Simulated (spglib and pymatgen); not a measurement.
## CeCu2SiGe structure problem

An unreduced description of a crystal follows.

```xyz
5
Lattice="-4.3670 3.4474 1.5793 -3.4686 2.2241 -4.0585 -5.6707 0.5122 -1.0148" Properties=species:S:1:pos:R:3 pbc="T T T"
Ce    -8.9445     3.2087    -2.5284
Cu    -6.2854     3.2234    -0.5963
Cu    -5.8362     2.6118    -3.4151
Ge   -11.9225     5.3642    -3.4706
Si    -5.9905     1.0706    -1.5937
```

Q: What is the symmetry of this crystal? Give space group, standard cell and sites.

A: Tetragonal, point group 4mm, Pearson symbol tI10; the primitive cell holds 5 atoms. Sites, in one of the equivalent choices of origin:

Space group I4mm (No. 107); a = 4.1284 Å, b = 4.1284 Å, c = 9.9854 Å, α = 90.00°, β = 90.00°, γ = 90.00°

```tsv
atom	site	symmetry	x	y	z
Ce	2a	4mm	0.0000	0.0000	0.0019
Si	2a	4mm	0.0000	0.0000	0.6249
Cu	4b	2mm.	0.0000	0.5000	0.2457
Ge	2a	4mm	0.0000	0.0000	0.3819
```

The structure is the DFT-relaxed one (GGA, GGA+U or r2SCAN) of Materials Project entry mp-1226656. By spglib and pymatgen, symprec 0.01 Å.
